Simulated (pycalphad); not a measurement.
CALPHAD calculation (pycalphad, COST 507 light-alloy database (1999)), 1 atm. These are 1990s assessments: newer ones move some temperatures and phases. Amounts are mole fractions of atoms.

**Question.** Give the equilibrium state of Cu-71.13Al (wt.%) at 700 K.

**Answer.** fcc, fraction 0.564, with 98.1 Al wt.%; ALCU_THETA, fraction 0.436, with 46.7 Al wt.%.

Database names, with the compositions (at.%) that they take in these runs: ALCU_THETA: Al 67 Cu 32.
